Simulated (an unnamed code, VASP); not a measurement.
# SiNi8Ge7 (random alloy of the MnP-type NiSi-NiGe line, x = 0.875): VASP beside the unnamed code, part 2 of 2

Aim: how closely do two programs agree when they are given the same cell, functional and k mesh? Of the first pair: The structure shown is the start of the unnamed-code relaxation below; VASP solves that cell, so the two are compared at the walk's first step.

VASP 6.6.1 and the unnamed code.

So far: The starting structure; the unnamed code: relaxation, PBE.

**3. VASP: single point, PBE, start cell, pair 1**

Level of this step: PBE, no spin polarisation; plane waves and PAW (Ni, Ge_d, Si) (VASP).

The same cell, functional, mesh and smearing now go to VASP, with its own data sets.

Lines of VASP's logs that name or quote its potential files are left out.

INCAR reads:

```
SYSTEM = SiNi8Ge7
PREC = Accurate
ENCUT = 520
EDIFF = 1E-06
NELM = 120
ISMEAR = -1
SIGMA = 0.1
LREAL = Auto
ALGO = Normal
GGA = PE
NBANDS = 424
LASPH = .TRUE.
LORBIT = 11
LWAVE = .FALSE.
LCHARG = .FALSE.
ISIF = 2
GGA_COMPAT = .FALSE.
KPAR = 8
```

POSCAR reads:

```
SiNi8Ge7
1.0
   10.7825000000      0.0000000000      0.0000000000
    0.0000000000      6.8925000000      0.0000000000
    0.0000000000      0.0000000000     11.6450000000
Ni Ge Si
32 28 4
Direct
    0.0069093438      0.1232208923      0.0928381280
    0.2441085092      0.3775117882      0.3398024903
    0.4993368885      0.3727965180      0.4068012022
    0.2534384419      0.1292419296      0.1527093173
    0.0055738465      0.1230177729      0.5935422928
    0.2443589149      0.3742183533      0.8446629455
    0.4948203107      0.3738556402      0.9050665522
    0.2523255275      0.1230467900      0.6562301417
    0.0041177834      0.6267972434      0.0942722198
    0.2454532808      0.8716866159      0.3431515672
    0.4957106422      0.8767065651      0.4076942894
    0.2556271737      0.6258251723      0.1577672821
    0.0042012520      0.6275371781      0.5942893946
    0.2423463946      0.8741095394      0.8451696007
    0.4965267795      0.8772143634      0.9058737656
    0.2535311848      0.6255350018      0.6569514813
    0.5032599119      0.1251360174      0.0926921426
    0.7473869696      0.3736960464      0.3458480034
    0.9968467424      0.3767138194      0.4043709747
    0.7542128449      0.1271527022      0.1546071275
    0.5038534663      0.1227566195      0.5959381709
    0.7497519128      0.3696046427      0.8458737656
    0.9991189427      0.3759738847      0.9041906398
    0.7555019708      0.1244831338      0.6552082439
    0.5048829121      0.6254044251      0.0938772005
    0.7472478553      0.8756764599      0.3449205668
    0.9955205194      0.8679289082      0.4080291971
    0.7579596569      0.6262749365      0.1560841563
    0.5079619754      0.6194994559      0.5926406183
    0.7477672154      0.8823358723      0.8433233147
    0.9961789937      0.8743416757      0.9085358523
    0.7533688848      0.6269713457      0.6556977243
    0.0889033156      0.1238882844      0.2952511808
    0.3416183631      0.1276169750      0.4575611851
    0.0874287039      0.1256728328      0.7961528553
    0.1618826803      0.3744359811      0.5417775869
    0.4091073499      0.3799056946      0.7067926149
    0.3383167169      0.1255567646      0.9603091456
    0.0880964526      0.6286398259      0.2941777587
    0.1599536286      0.8764163946      0.0431687419
    0.4126037561      0.8794051505      0.2104508373
    0.3369070253      0.6208052231      0.4558265350
    0.0898678414      0.6253463910      0.7921511378
    0.1611963830      0.8753572724      0.5452382997
    0.4127243218      0.8755458832      0.7060626878
    0.3383167169      0.6262314110      0.9568312581
    0.6610804544      0.3774537541      0.0418205238
    0.9111523302      0.3711860718      0.2066294547
    0.8365035938      0.1282553500      0.4573980249
    0.6593368885      0.3765107000      0.5413310434
    0.9119870160      0.3751468988      0.7063804208
    0.8393137028      0.1275154153      0.9579905539
    0.5892511013      0.6246499819      0.2933276084
    0.6584187341      0.8735001814      0.0415886647
    0.9109575701      0.8741385564      0.2075483040
    0.8391838627      0.6278563656      0.4570717046
    0.5871365639      0.6259122234      0.7941605839
    0.6628982147      0.8746753718      0.5422413053
    0.9115418502      0.8757054770      0.7071790468
    0.8393600742      0.6283641639      0.9573293259
    0.1584604684      0.3744940152      0.0417861743
    0.4105819615      0.3766848023      0.2048089309
    0.5890099699      0.1250924918      0.2909403177
    0.5872200325      0.1266013783      0.7946586518
```

KPOINTS reads:

```
Automatic mesh
0
Gamma
2 3 2
0 0 0
```

The projector-augmented-wave data sets are Ni, Ge_d and Si (PBE family, release 64).

On the command line:

```bash
> mpirun -np 8 vasp_std
```

Numbers of over 12 decimals in the logs are rounded to 6 here.

The program printed:

```text
[banner, memory and clock lines left out]
running    8 mpi-ranks, on    1 nodes
[...]
|                                                                             |
|           W    W    AA    RRRRR   N    N  II  N    N   GGGG   !!!           |
|           W    W   A  A   R    R  NN   N  II  NN   N  G    G  !!!           |
|           W    W  A    A  R    R  N N  N  II  N N  N  G       !!!           |
|           W WW W  AAAAAA  RRRRR   N  N N  II  N  N N  G  GGG   !            |
|           WW  WW  A    A  R   R   N   NN  II  N   NN  G    G                |
|           W    W  A    A  R    R  N    N  II  N    N   GGGG   !!!           |
|                                                                             |
|     For optimal performance we recommend to set                             |
|       NCORE = 2 up to number-of-cores-per-socket                            |
|     NCORE specifies how many cores store one orbital (NPAR=cpu/NCORE).      |
|     This setting can greatly improve the performance of VASP for DFT.       |
|     The default, NCORE=1 might be grossly inefficient on modern             |
|     multi-core architectures or massively parallel machines. Do your        |
|     Unfortunately you need to use the default for GW and RPA                |
|     calculations (for HF NCORE is supported but not extensively tested      |
|     yet).                                                                   |
|                                                                             |

 LDA part: xc-table for (Slater+PW92), standard interpolation
 POSCAR, INCAR and KPOINTS ok, starting setup
[...]
entering main loop
       N       E                     dE             d eps       ncg     rms          rms(c)
DAV:   1     0.123585160231E+05    0.12359E+05   -0.24009E+05  6800   0.441E+03
DAV:   2     0.279725177854E+04   -0.95613E+04   -0.91981E+04  6784   0.125E+03
DAV:   3     0.749453521642E+02   -0.27223E+04   -0.26105E+04  6784   0.364E+02
DAV:   4    -0.348098013554E+03   -0.42304E+03   -0.39199E+03  6960   0.156E+02
[...]
DAV:  21    -0.343776288253E+03    0.24470E-05   -0.39422E-05  7512   0.467E-02    0.156E-02
DAV:  22    -0.343776285916E+03    0.23369E-05   -0.79808E-06  6800   0.316E-02    0.652E-03
DAV:  23    -0.343776285927E+03   -0.11030E-07   -0.28230E-06  4352   0.121E-02
   1 F= -.34377629E+03 E0= -.34350007E+03  d E =-.552438E+00
```

Parts of OUTCAR (step 3):

```text
  Total       -0.8089667      2.0317108     -1.9518319     -0.2285976     -0.6126529      0.6814735
  in kB       -1.4976333      3.7612894     -3.6134102     -0.4232008     -1.1341992      1.2616061
  external PRESSURE =      -0.4499181 kB  Pullay stress =       0.0000000 kB

 POSITION                                       TOTAL-FORCE (eV/Angst)
 -----------------------------------------------------------------------------------
      0.07450      0.84930      1.08110        -0.046109      0.304917     -0.129295
      2.63210      2.60200      3.95700         0.511446     -0.206888     -0.268875
      5.38410      2.56950      4.73720        -0.249855     -0.265978     -0.658452
      2.73270      0.89080      1.77830        -0.061437      0.458173      0.455803
      0.06010      0.84790      6.91180        -0.169855      0.120541     -0.185688
      2.63480      2.57930      9.83610         0.025464      0.008322      0.155332
      5.33540      2.57680     10.53950         0.265924     -0.241628      0.082204
      2.72070      0.84810      7.64180         0.087989      0.149003      0.281873
      0.04440      4.32020      1.09780         0.268597     -0.381216     -0.242238
      2.64660      6.00810      3.99600         0.094501      0.275860      0.031573
      5.34500      6.04270      4.74760         0.301224      0.219600     -0.137605
      2.75630      4.31350      1.83720        -0.156823     -0.529628     -0.175606
      0.04530      4.32530      6.92050        -0.029285     -0.130931     -0.214274
      2.61310      6.02480      9.84200         0.385051      0.147570     -0.321056
[...]
-----------------------------------------------------------------------------------
    total drift:                                0.000574      0.004316     -0.006324

  FREE ENERGIE OF THE ION-ELECTRON SYSTEM (eV)
  ---------------------------------------------------
  free  energy   TOTEN  =      -343.7762859267 eV

  energy  without entropy=     -343.2238478220  energy(sigma->0) =     -343.50006687

[... 1 further part left out ...]
```

The k-mesh is coarse for a metal.

The run ends at a pressure of -0.04 GPa, with forces up to 0.94 eV/Å.

**4. Comparison**

Known differences besides the potentials themselves: the data sets hold 984 valence electrons in the unnamed code (on its default PAW (the set named soft_2) files) and 728 in VASP; the cutoff is 420 eV in the unnamed code and 520 eV in VASP (PREC = Accurate, projectors in real space). Total energies have different zeros and are not compared.

Forces on 10 of the 64 atoms, those with the largest forces and the largest differences (eV/Å; atoms numbered as in POSCAR):

```csv
atom,"unnamed code x, y, z","VASP x, y, z"
Ni3,"-0.239, -0.264, -0.658","-0.250, -0.266, -0.658"
Ni18,"-0.275, -0.061, -0.550","-0.288, -0.060, -0.556"
Ni22,"-0.467, 0.118, -0.515","-0.479, 0.119, -0.522"
Ni24,"-0.530, 0.143, 0.588","-0.523, 0.143, 0.595"
Ni30,"-0.366, 0.019, -0.224","-0.377, 0.020, -0.231"
Ge35,"0.714, -0.160, -0.312","0.717, -0.161, -0.311"
Ge39,"0.645, -0.240, -0.322","0.648, -0.241, -0.321"
Ge42,"0.827, 0.157, 0.159","0.830, 0.157, 0.157"
Ge49,"0.906, -0.194, 0.126","0.910, -0.194, 0.122"
Ge57,"0.880, -0.059, -0.144","0.885, -0.059, -0.141"
```

The forces differ by 5.0 meV/Å r.m.s., which is 1.6 % of the r.m.s. force of 0.320 eV/Å (both taken over all components).

**5. The unnamed code: relaxation, PBE**

This run makes the geometry at which the two programs are then compared. The cell compared in this pair holds 866.81 Å³, against 865.44 Å³ for the pair before.

The structure compared here is the end of the unnamed-code relaxation.

This is the run of step 2 again, met here at its other cell.

**6. VASP: single point, PBE, relaxed cell, pair 2**

The same cell, functional, mesh and smearing now go to VASP, with its own data sets.

INCAR, as its differences from that of step 3:

```diff
@@ -2,3 +2,3 @@
 PREC = Accurate
-ENCUT = 520
+ENCUT = 600
 EDIFF = 1E-06
```

POSCAR reads:

```
SiNi8Ge7
1.0
   10.8359470000      0.0007500000      0.0001710000
    0.0004800000      6.8245930000     -0.0002150000
    0.0001850000     -0.0003630000     11.7214360000
Ni Ge Si
32 28 4
Direct
    0.0079600000      0.1332600000      0.0938300000
    0.2522900000      0.3760500000      0.3421100000
    0.4983400000      0.3660500000      0.3998200000
    0.2537200000      0.1433900000      0.1538700000
    0.0027500000      0.1255700000      0.5954600000
    0.2452900000      0.3763200000      0.8472600000
    0.5005600000      0.3658700000      0.9034500000
    0.2524400000      0.1255800000      0.6554200000
    0.0061500000      0.6176400000      0.0931000000
    0.2477300000      0.8744900000      0.3449000000
    0.5000400000      0.8849800000      0.4020900000
    0.2548600000      0.6070800000      0.1538800000
    0.0009400000      0.6251900000      0.5945400000
    0.2486400000      0.8745900000      0.8461400000
    0.4992600000      0.8855900000      0.9033200000
    0.2538300000      0.6251900000      0.6555500000
    0.5016100000      0.1330500000      0.0997700000
    0.7431700000      0.3665900000      0.3432400000
    0.9968300000      0.3762100000      0.4053700000
    0.7495400000      0.1234600000      0.1587700000
    0.5045600000      0.1260100000      0.5976700000
    0.7444600000      0.3664900000      0.8445900000
    0.9999700000      0.3761200000      0.9083500000
    0.7489700000      0.1259200000      0.6585000000
    0.4999900000      0.6168400000      0.0977400000
    0.7441200000      0.8840500000      0.3423400000
    0.9976000000      0.8745600000      0.4040300000
    0.7527700000      0.6275400000      0.1549400000
    0.5030000000      0.6249300000      0.5953200000
    0.7436000000      0.8844500000      0.8446200000
    0.9980400000      0.8745400000      0.9066200000
    0.7517700000      0.6249200000      0.6544700000
    0.0959900000      0.1272600000      0.2921400000
    0.3444600000      0.1247800000      0.4588800000
    0.0945400000      0.1242000000      0.7931300000
    0.1561000000      0.3766200000      0.5413000000
    0.4061000000      0.3740600000      0.7099600000
    0.3431500000      0.1279300000      0.9595700000
    0.0959700000      0.6233900000      0.2911800000
    0.1577300000      0.8741100000      0.0452500000
    0.4035500000      0.8765800000      0.2064900000
    0.3477700000      0.6260100000      0.4567000000
    0.0945100000      0.6265300000      0.7921200000
    0.1550100000      0.8741200000      0.5423700000
    0.4065500000      0.8767800000      0.7088500000
    0.3465300000      0.6230700000      0.9575900000
    0.6566800000      0.3750300000      0.0431300000
    0.9044000000      0.3748700000      0.2086300000
    0.8446400000      0.1248800000      0.4590700000
    0.6548500000      0.3750100000      0.5412200000
    0.9047600000      0.3750200000      0.7093000000
    0.8456000000      0.1250300000      0.9609600000
    0.5939200000      0.6251700000      0.2920600000
    0.6528000000      0.8755900000      0.0437500000
    0.9072400000      0.8760600000      0.2061200000
    0.8425900000      0.6259100000      0.4549400000
    0.5955300000      0.6254200000      0.7939200000
    0.6553300000      0.8758300000      0.5418200000
    0.9038400000      0.8757900000      0.7087300000
    0.8435900000      0.6256900000      0.9567000000
    0.1569600000      0.3764500000      0.0384200000
    0.4094800000      0.3733700000      0.2112900000
    0.5913500000      0.1260700000      0.2880400000
    0.5932000000      0.1257200000      0.7898900000
```

KPOINTS is that of step 3.

On the command line:

```bash
> mpirun -np 8 vasp_std
```

The program printed:

```text
[banner, memory and clock lines left out]
running    8 mpi-ranks, on    1 nodes
[...]
[... a notice as in an earlier step ...]

 LDA part: xc-table for (Slater+PW92), standard interpolation
 POSCAR, INCAR and KPOINTS ok, starting setup
[...]
entering main loop
       N       E                     dE             d eps       ncg     rms          rms(c)
DAV:   1     0.131788615402E+05    0.13179E+05   -0.26183E+05  6896   0.480E+03
DAV:   2     0.303888735773E+04   -0.10140E+05   -0.97410E+04  6784   0.136E+03
DAV:   3     0.131256971387E+03   -0.29076E+04   -0.27944E+04  6784   0.392E+02
DAV:   4    -0.341338768288E+03   -0.47260E+03   -0.43779E+03  6912   0.170E+02
[...]
DAV:  21    -0.344851482035E+03   -0.32612E-05   -0.31534E-05  7728   0.448E-02    0.191E-02
DAV:  22    -0.344851479773E+03    0.22617E-05   -0.13286E-05  7312   0.314E-02    0.464E-03
DAV:  23    -0.344851479796E+03   -0.22730E-07   -0.19558E-06  3680   0.126E-02
   1 F= -.34485148E+03 E0= -.34458662E+03  d E =-.529720E+00
```

From OUTCAR (step 6):

```text
  Total        0.9144049     -0.2063495      0.6911244     -0.0307345      0.0000795     -0.0103384
  in kB        1.6901478     -0.3814078      1.2774454     -0.0568083      0.0001470     -0.0191091
  external PRESSURE =       0.8620618 kB  Pullay stress =       0.0000000 kB

 POSITION                                       TOTAL-FORCE (eV/Angst)
 -----------------------------------------------------------------------------------
      0.08634      0.90942      1.09980         0.010412      0.001629      0.002927
      2.73404      2.56645      4.00998        -0.004216      0.002133      0.003897
      5.40024      2.49837      4.68647        -0.005640     -0.002889     -0.000083
      2.74939      0.97871      1.80359         0.006862      0.003770     -0.000146
      0.02997      0.85675      6.97962         0.009412      0.001455      0.000002
      2.65829      2.56811      9.93106        -0.012795      0.002005     -0.000268
      5.42438      2.49696     10.58974        -0.006581     -0.002493      0.001357
      2.73561      0.85698      7.68248         0.009528      0.002100      0.000564
      0.06695      4.21511      1.09113         0.009787     -0.001834      0.002197
      2.68487      5.96810      4.04258        -0.008091      0.001197      0.000198
      5.41891      6.03986      4.71297        -0.010215      0.003472     -0.005854
      2.76197      4.14321      1.80361         0.009526     -0.002980     -0.005885
      0.01060      4.26645      6.96873         0.008345     -0.000347      0.002560
      2.69483      5.96860      9.91783        -0.009227      0.000025     -0.003164
[...]
-----------------------------------------------------------------------------------
    total drift:                               -0.001914     -0.006748      0.002833

  FREE ENERGIE OF THE ION-ELECTRON SYSTEM (eV)
  ---------------------------------------------------
  free  energy   TOTEN  =      -344.8514797958 eV

  energy  without entropy=     -344.3217596473  energy(sigma->0) =     -344.58661972

[... 1 further part left out ...]
```

The run ends at a pressure of 0.09 GPa, with forces up to 0.013 eV/Å.

**7. Comparison**

What differs besides the data sets and the points named for the pairs above, as far as they apply: the data sets hold 984 valence electrons in the unnamed code (on its default PAW (the set named soft_2) files) and 728 in VASP; the cutoff is 420 eV in the unnamed code and 600 eV in VASP (PREC = Accurate, projectors in real space). Total energies have different zeros and are not compared.

Both answers:

```csv
quantity,unnamed code,VASP,difference
pressure (GPa),-0.02,0.09,-0.11
```

The largest component of a force difference here is 13 meV/Å.

**8. Results**

```json
{
 "r.m.s. force difference (single point, PBE, start cell, pair 1)": "1.6 % of the r.m.s. force",
 "difference in pressure (single point, PBE, relaxed cell, pair 2)": "-0.11 GPa"
}
```

In words: The r.m.s. force difference is 1.6 % of the r.m.s. force (single point, PBE, start cell, pair 1), within the 3 % picked in this series as the mark of a large difference. The data sets hold unlike numbers of valence electrons (984 in the unnamed code and 728 in VASP), so part of the differences may come from the potentials. Such differences can come from data sets, numerical settings and the points named under the comparisons, not from the functional's error against experiment.

[Lines on the potential files, build, host, timing and source positions are cut from VASP's logs without a mark.]

[Logs are printed without paths, hosts, clocks, repeated set-up lines and the standing remarks that a program may print on its own settings, such as how far it seeks lower states.]

[Hosts, paths, dates, database ids (printed as entryN), source tags and the programs' standing remarks are cut or masked in the printed files.]

[VASP runs that did not converge can be left out without a line of their own.]
